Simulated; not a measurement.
Troubleshooting the program: a failed run on AlN (P6_3/mmc, 4 atoms in the cell). The aim is a self-consistent single point with DFT, PBEsol, plane waves, default PAW files made with PBE.

Cell that was meant: a = 3.0986 Å, b = 3.0986 Å, c = 4.3187 Å, α = 90.00°, β = 90.00°, γ = 120.00°.

Part of the input:

Input for the program:
```yaml
  pseudopotentials: { kind: paw }
scf:
  occupations: { method: fermi_dirac, width: 0.1 }
  max_iter: 3
output:
  forces: true
  eigenvalues: true
```

The program printed (abridged):

```
SCF iter   1: F=—  HF=-1808.495984 eV  |F-HF|=—  |Δ(HF+E_count)|=         —  Δρ=1.59e-2  dr2=9.06e-2  ethr=1.77e-3  ⟨swp⟩=4.1  Hψ=4584  notcnv=0
all-band conjugate gradients solve this SCF's bands
preconditioner: auto → none
SCF iter   2: F=—  HF=-1808.474523 eV  |F-HF|=—  |Δ(HF+E_count)|=   2.15e-2  Δρ=7.20e-3  dr2=1.52e-2  ethr=5.66e-4  ⟨swp⟩=3.6  Hψ=2609  notcnv=0
SCF iter   3: F=—  HF=-1808.469922 eV  |F-HF|=—  |Δ(HF+E_count)|=   4.60e-3  Δρ=1.42e-3  dr2=1.99e-4  ethr=9.48e-5  ⟨swp⟩=3.5  Hψ=2376  notcnv=0
Error: did not converge after 3 iterations: dr2 = 1.99e-4 (threshold 1.00e-7), under the density mixer `msr1`, which `scf.mixing.algorithm: auto` chose by the deck's other keys (type `scf.mixing.algorithm: msr1` to keep it); raise `scf.max_iter`, which need not help a stalled SCF, or adjust the mixing (`scf.mixing`) or, under a smearing, its width (`scf.occupations.width`, in either direction: another width is another result); this SCF holds its density and magnetisation to the symmetry operations that it keeps, and cannot end on a state that breaks one of them: if the state sought breaks one, re-run with `crystal.symmetry.detect: false`, without `crystal.symmetry.time_reversal: [...]
```

Task: Diagnose the run.

Result: The fault is an iteration limit that is too low. The loop is cut before its threshold is met, so whatever is printed at the end is not self-consistent. To fix it, raise the limit, or leave it to the default. The run ended unconverged after 3 iterations.

An input that runs soundly differs in these lines (not the only fix; some lines may just follow from the change or write a value another way):
```diff
-  max_iter: 3
```

With that input, the run converged in 6 iterations: free energy E − TS (on the zero of these files) -1808.4699 eV; gap on the k-point mesh 1.66 eV; pressure -0.39 GPa (DFT, PBEsol, plane waves, default PAW files made with PBE).

On the sound input: the starting cell was generated: these elements placed on a structure prototype, without a prior relaxation; it need not be a known phase or ordering of this composition. Its lattice was rescaled by a random factor within 2.5 % of one. The program's pressure includes its estimate of the finite-basis (Pulay) stress. Without the estimate this run gives -0.94 GPa.
